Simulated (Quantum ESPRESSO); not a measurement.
## Li2CeP2 with and without spin polarisation

Aim: the moments that Li2CeP2 holds when they start parallel.

Method: PBE with U = 6 eV on Ce f (atomic projectors); plane waves with SSSP 1.3 efficiency PBE potentials, no spin-orbit coupling, in Quantum ESPRESSO 7.5.

## Step 1: Starting point

Symmetry: P-3m1, No. 164, trigonal system. Conventional cell: a = 4.154 Å, b = 4.154 Å, c = 6.644 Å, α = 90.00°, β = 90.00°, γ = 120.00°. Nearest to Li lie 4 P at 2.59 Å and 3 Li at 2.89 Å. Ce has 6 P at 2.85 Å nearest. Nearest to P lie 4 Li at 2.59 Å and 3 Ce at 2.85 Å. Farther neighbours are not listed.

The cell comes from Materials Project 2023-11-01, a database of computed structures, and need not be the stable phase.

The settings of this session are cheaper than careful work needs (see the inputs), so it shows what such settings give, not the properties of the crystal.

## Step 2: Start 1: ferro +

The signs are those of the starting moments on the seeded atoms, the atoms that are given a moment.

Contents of pw.in:

```
&CONTROL
  calculation = 'scf'
  prefix = 'pwscf'
  outdir = './tmp'
  pseudo_dir = './pseudo'
  disk_io = 'nowf'
/
&SYSTEM
  ibrav = 0
  celldm(1) = 8
  nat = 5
  ntyp = 3
  ecutwfc = 38
  ecutrho = 228
  nbnd = 23
  occupations = 'smearing'
  smearing = 'fd'
  degauss = 0.00999582
  nspin = 2
  starting_magnetization(1) = 0
  starting_magnetization(2) = 0.0833
  starting_magnetization(3) = 0
/
&ELECTRONS
  conv_thr = 5d-06
  electron_maxstep = 150
  mixing_beta = 0.3
/
ATOMIC_SPECIES
Li      6.9400 li_pbe_v1.4.uspp.F.UPF
Ce    140.1160 Ce.paw.z_12.atompaw.wentzcovitch.v1.2.upf
P      30.9738 P.pbe-n-rrkjus_psl.1.0.0.UPF
CELL_PARAMETERS alat
   0.9812897669268    0.0000000000000    0.0000000000000
  -0.4906448834634    0.8498218666345    0.0000000000000
   0.0000000000000    0.0000000000000    1.5695285749980
ATOMIC_POSITIONS crystal
Li      0.6666666700    0.3333333300    0.3785214400
Li      0.3333333300    0.6666666700    0.6214785600
Ce      0.0000000000    0.0000000000    0.0000000000
P       0.6666666700    0.3333333300    0.7688454900
P       0.3333333300    0.6666666700    0.2311545100
K_POINTS automatic
8 8 4 0 0 0
HUBBARD {atomic}
U Ce-4f 6.0000
```

Started as:

```
$ OMP_NUM_THREADS=1 mpirun -n 2 pw.x -nk 2 -in pw.in > pw.out
```

The log of the run:

```text
Program PWSCF v.7.5 starts

     file Ce.paw.z_12.atompaw.wentzcovitch.v1.2.upf: wavefunction(s)  6S 0P 5D 0D 4F 0F renormalized
     Message from routine setup:
     using ibrav=0 with symmetry is DISCOURAGED, use correct ibrav instead

     K-points division:     npool     =       2
     Subspace diagonalization in iterative solution of the eigenvalue problem:

     G-vector sticks info
     --------------------
     sticks:   dense  smooth     PW     G-vecs:    dense   smooth      PW
     Sum         955     649    199                39007    21229    3441

     Using Slab Decomposition

     bravais-lattice index     =            0
     lattice parameter (alat)  =       8.0000  a.u.
     unit-cell volume          =     670.1382 (a.u.)^3
     number of atoms/cell      =            5
     number of atomic types    =            3
     number of electrons       =        28.00
     number of Kohn-Sham states=           23
     kinetic-energy cutoff     =      38.0000  Ry
     charge density cutoff     =     228.0000  Ry
     scf convergence threshold =      5.0E-06
     mixing beta               =       0.3000
     number of iterations used =            8  plain     mixing
     Exchange-correlation= PBE
                           (   1   4   3   4   0   0   0)
     Hubbard projectors: atomic
     Hubbard parameters of DFT+U (Dudarev formulation) in eV:
     U(Ce-4f) =  6.0000

     Internal variables: lda_plus_u =T, lda_plus_u_kind = 0

     Internal variables: orbital_resolved =F, hub_pot_fix =F, apply_U = F

     celldm(1)=   8.000000  celldm(2)=   0.000000  celldm(3)=   0.000000
     celldm(4)=   0.000000  celldm(5)=   0.000000  celldm(6)=   0.000000

     crystal axes: (cart. coord. in units of alat)
               a(1) = (   0.981290   0.000000   0.000000 )
               a(2) = (  -0.490645   0.849822   0.000000 )
               a(3) = (   0.000000   0.000000   1.569529 )

     reciprocal axes: (cart. coord. in units 2 pi/alat)
               b(1) = (  1.019067  0.588359 -0.000000 )
               b(2) = (  0.000000  1.176717  0.000000 )
               b(3) = (  0.000000 -0.000000  0.637134 )

     PseudoPot. # 1 for Li read from file:
     li_pbe_v1.4.uspp.F.UPF
     Pseudo is Ultrasoft, Zval =  3.0
     Generated by new atomic code, or converted to UPF format
     Using radial grid of  751 points,  5 beta functions with:
                l(1) =   0
                l(2) =   0
                l(3) =   0
                l(4) =   1
                l(5) =   1
     Q(r) pseudized with 10 coefficients,  rinner =    1.150   1.150   1.150

     PseudoPot. # 2 for Ce read from file:
     Ce.paw.z_12.atompaw.wentzcovitch.v1.2.upf
     Pseudo is Projector augmented-wave + core cor, Zval = 12.0
     Generated using ATOMPAW code
     Shape of augmentation charge: BESSEL
     Using radial grid of 1102 points,  8 beta functions with:
                l(1) =   0
                l(2) =   0
                l(3) =   1
                l(4) =   1
                l(5) =   2
                l(6) =   2
                l(7) =   3
                l(8) =   3
     Q(r) pseudized with 0 coefficients

     PseudoPot. # 3 for P  read from file:
     P.pbe-n-rrkjus_psl.1.0.0.UPF
     Pseudo is Ultrasoft + core correction, Zval =  5.0
     Generated using "atomic" code by A. Dal Corso  v.5.1
     Using radial grid of 1147 points,  6 beta functions with:
                l(1) =   0
                l(2) =   0
                l(3) =   1
                l(4) =   1
                l(5) =   2
                l(6) =   2
     Q(r) pseudized with 0 coefficients

     atomic species   valence    mass     pseudopotential
     Li                3.00     6.94000     Li( 1.00)
     Ce               12.00   140.11600     Ce( 1.00)
     P                 5.00    30.97380     P ( 1.00)

     Starting magnetic structure
     atomic species   magnetization
     Li              0.000
     Ce              0.083
     P               0.000

     12 Sym. Ops., with inversion, found

   Cartesian axes

     site n.     atom                  positions (alat units)
         1        Li     tau(   1) = (   0.4906449   0.2832740   0.5941002  )
         2        Li     tau(   2) = (  -0.0000000   0.5665479   0.9754284  )
         3        Ce     tau(   3) = (   0.0000000   0.0000000   0.0000000  )
         4        P      tau(   4) = (   0.4906449   0.2832740   1.2067250  )
         5        P      tau(   5) = (  -0.0000000   0.5665479   0.3628036  )

     number of k points=    35  Fermi-Dirac smearing, width (Ry)=  0.0100
                       cart. coord. in units 2pi/alat
        k(    1) = (   0.0000000   0.0000000   0.0000000), wk =   0.0039062
        k(    2) = (   0.0000000   0.0000000   0.1592835), wk =   0.0078125
        k(    3) = (   0.0000000   0.0000000  -0.3185670), wk =   0.0039062
        k(    4) = (   0.0000000   0.1470896   0.0000000), wk =   0.0234375
        k(    5) = (   0.0000000   0.1470896   0.1592835), wk =   0.0234375
        [... 30 further k-points ...]

     Dense  grid:    39007 G-vectors     FFT dimensions: (  40,  40,  64)

     Smooth grid:    21229 G-vectors     FFT dimensions: (  32,  32,  50)

     Check: negative core charge=   -0.000002
     Generating pointlists ...
     new r_m :   0.2524 (alat units)  2.0194 (a.u.) for type    1
     new r_m :   0.2775 (alat units)  2.2201 (a.u.) for type    2
     new r_m :   0.2524 (alat units)  2.0194 (a.u.) for type    3

     Initial potential from superposition of free atoms

     starting charge      27.0912, renormalised to      28.0000

     STARTING HUBBARD OCCUPATIONS:

     =================== HUBBARD OCCUPATIONS ===================
     ------------------------ ATOM    3 ------------------------
     Tr[ns(  3)] (up, down, total) =   1.00000  0.00000  1.00000
     Atomic magnetic moment for atom   3 =   1.00000
     [... lines left out ...]
     Number of occupied Hubbard levels =    1.0000

     Atomic wfc used for Hubbard projectors are NOT orthogonalized

     Starting wfcs are   50 randomized atomic wfcs
     Checking if some PAW data can be deallocated...

     Self-consistent Calculation

     iteration #  1     ecut=    38.00 Ry     beta= 0.30
     Davidson diagonalization with overlap
     ethr =  1.00E-02,  avg # of iterations =  4.7

     =================== HUBBARD OCCUPATIONS ===================
     ------------------------ ATOM    3 ------------------------
     Tr[ns(  3)] (up, down, total) =   0.24348  0.05991  0.30339
     Atomic magnetic moment for atom   3 =   0.18357
     [... lines left out ...]
     Number of occupied Hubbard levels =    0.3034

     total energy              =    -531.00648615 Ry
     estimated scf accuracy    <       1.87424347 Ry

     total magnetization       =     0.00 Bohr mag/cell
     absolute magnetization    =     0.55 Bohr mag/cell

     iteration #  2     ecut=    38.00 Ry     beta= 0.30
     Davidson diagonalization with overlap
     ethr =  6.69E-03,  avg # of iterations =  2.3

     total energy              =    -534.00085195 Ry
     estimated scf accuracy    <       0.40406980 Ry

     total magnetization       =     0.78 Bohr mag/cell
     absolute magnetization    =     1.18 Bohr mag/cell

     iteration #  3     ecut=    38.00 Ry     beta= 0.30
     Davidson diagonalization with overlap
     ethr =  1.44E-03,  avg # of iterations =  6.1

     negative rho (up, down):  0.000E+00 4.889E-05

     total energy              =    -538.37633311 Ry
     estimated scf accuracy    <       0.07396910 Ry

     total magnetization       =     0.32 Bohr mag/cell
     absolute magnetization    =     0.77 Bohr mag/cell

     [... further iterations left out ...]

     iteration # 16     ecut=    38.00 Ry     beta= 0.30
     Davidson diagonalization with overlap
     c_bands:  1 eigenvalues not converged
     ethr =  2.33E-07,  avg # of iterations =  3.0

     negative rho (up, down):  0.000E+00 4.177E-03

     total energy              =    -539.31206842 Ry
     estimated scf accuracy    <       0.00001104 Ry

     total magnetization       =     1.05 Bohr mag/cell
     absolute magnetization    =     1.10 Bohr mag/cell

     iteration # 17     ecut=    38.00 Ry     beta= 0.30
     Davidson diagonalization with overlap
     ethr =  3.94E-08,  avg # of iterations =  4.6

     negative rho (up, down):  0.000E+00 4.160E-03

     total energy              =    -539.31209567 Ry
     estimated scf accuracy    <       0.00000520 Ry

     total magnetization       =     1.06 Bohr mag/cell
     absolute magnetization    =     1.10 Bohr mag/cell

     iteration # 18     ecut=    38.00 Ry     beta= 0.30
     Davidson diagonalization with overlap
     ethr =  1.86E-08,  avg # of iterations =  3.4

     negative rho (up, down):  0.000E+00 4.135E-03

     total energy              =    -539.31210109 Ry
     estimated scf accuracy    <       0.00000544 Ry

     total magnetization       =     1.06 Bohr mag/cell
     absolute magnetization    =     1.10 Bohr mag/cell

     iteration # 19     ecut=    38.00 Ry     beta= 0.30
     Davidson diagonalization with overlap
     ethr =  1.86E-08,  avg # of iterations =  3.0

     negative rho (up, down):  0.000E+00 4.137E-03

     Magnetic moment per site  (integrated on atomic sphere of radius R)
     atom   1 (R=0.252)  charge=  2.4032  magn=  0.0000
     atom   2 (R=0.252)  charge=  2.4032  magn=  0.0000
     atom   3 (R=0.278)  charge=  8.8340  magn=  0.9692
     atom   4 (R=0.252)  charge=  3.4148  magn=  0.0064
     atom   5 (R=0.252)  charge=  3.4148  magn=  0.0064

     End of self-consistent calculation

     =================== HUBBARD OCCUPATIONS ===================
     ------------------------ ATOM    3 ------------------------
     Tr[ns(  3)] (up, down, total) =   1.07145  0.06494  1.13639
     Atomic magnetic moment for atom   3 =   1.00651
     [... lines left out ...]
     Number of occupied Hubbard levels =    1.1364

     [... lines left out ...]
     the Fermi energy is     6.3315 ev

!    total energy              =    -539.31209390 Ry
     estimated scf accuracy    <       0.00000446 Ry
     smearing contrib. (-TS)   =      -0.01281393 Ry
     internal energy E=F+TS    =    -539.29927997 Ry

     The total energy is F=E-TS. E is the sum of the following terms:
     one-electron contribution =     -32.13339014 Ry
     hartree contribution      =      25.85592348 Ry
     xc contribution           =     -29.48808995 Ry
     ewald contribution        =     -98.67578587 Ry
     Hubbard energy            =       0.03032399 Ry
     one-center paw contrib.   =    -404.88826148 Ry

     total magnetization       =     1.06 Bohr mag/cell
     absolute magnetization    =     1.10 Bohr mag/cell

     convergence has been achieved in  19 iterations

=------------------------------------------------------------------------------=
   JOB DONE.
=------------------------------------------------------------------------------=
```

It took 1.7 min on 2 MPI ranks of Arm Neoverse V2, shared host; peak memory 0.61 GiB.

Spin moment in the atom's sphere by atom:

```
atom  spin moment in the atom's sphere (μB)
 Li1                                  0.000
 Li2                                  0.000
 Ce3                                  0.969
  P4                                  0.006
  P5                                  0.006
```

Read from the output:

- smearing term TS: 0.1743 eV
- magnetization: 1.057 μB
- absolute magnetization: 1.096 μB
- final state: ferromagnetic

## Step 3: Start 2: no spin polarisation

Changes to pw.in since step 2:

```diff
@@ -14,3 +14,3 @@
   ecutrho = 228
-  nbnd = 23
+  nbnd = 22
   occupations = 'smearing'
@@ -18,6 +18,2 @@
   degauss = 0.00999582
-  nspin = 2
-  starting_magnetization(1) = 0
-  starting_magnetization(2) = 0.0833
-  starting_magnetization(3) = 0
 /
```

The log of the run:

```text
     [... lines left out ...]
Program PWSCF v.7.5 starts
     [... lines left out ...]
     number of atoms/cell      =            5
     [... lines left out ...]
     number of electrons       =        28.00
     number of Kohn-Sham states=           22
     kinetic-energy cutoff     =      38.0000  Ry
     charge density cutoff     =     228.0000  Ry
     scf convergence threshold =      5.0E-06
     [... lines left out ...]
     12 Sym. Ops., with inversion, found
     [... lines left out ...]
     number of k points=    35  Fermi-Dirac smearing, width (Ry)=  0.0100
     [... lines left out ...]
     iteration #150     ecut=    38.00 Ry     beta= 0.30
     [... lines left out ...]
     estimated scf accuracy    <       0.24353608 Ry
     [... lines left out ...]
     convergence NOT achieved after 150 iterations: stopping
[key lines of the parts left out:]
total energy              =    -539.23574987 Ry
```

It took 6.4 min on 2 MPI ranks; peak memory 0.56 GiB.

Residual by cycle:

cycle, log10 residual and a bar from the least value:
```
        1        1.4 ##############################
       15        0.4 ##################
       28       -1.0 #
       42       -1.1 
       55       -0.6 ######
       69        0.1 ##############
       82        0.4 #################
       96        0.0 #############
      109       -0.3 #########
      123        0.2 ###############
      136        1.4 #############################
      150        0.5 ###################
```

No converged result was reached; the numbers in the log don't describe the system.

After 150 cycles the residual stands at 3.3, against 0.25 at cycle 76 and a least value of 0.011. The cap of 150 cycles in the input ended the loop.

## Step 4: Occupations of the corrected shells in the lowest state

Occupations of the Hubbard shells:

```
block  type  shell  spin  electrons                         occupation numbers
    3    Ce     4f    up      1.071  0.007 0.007 0.009 0.016 0.016 0.019 0.999
    3    Ce     4f  down     0.0649  0.001 0.007 0.007 0.008 0.013 0.013 0.015
```

## Step 5: Summary of results

```yaml
state_found: ferromagnetic (from ferro +)
largest_site_moment: 0.969 μB
```

What this shows: No opposed start was run, so this says nothing of the order that the crystal takes. Open 4f shells have many stationary orbital fillings, so the state need not be the lowest, and spin-only moments miss the orbital part. Energies are free energies at an electronic temperature of 1580 K, which lowers moments and differences where the moments are itinerant. The cutoff lies under the 50 Ry that these files are usually run at.

[Logs and program files are shortened in this print: banners, set-up blocks, solver, clock and traceback lines can be left out without a mark of their own.]

[Logs are printed without paths, hosts, clocks, repeated set-up lines and the standing remarks that a program may print on its own settings, such as how far it seeks lower states.]

[Hosts, paths, dates, database ids (printed as entryN), source tags and the programs' standing remarks are cut or masked in the printed files.]

[Where a cell is said to come from a database of computed structures, the database is the Materials Project.]
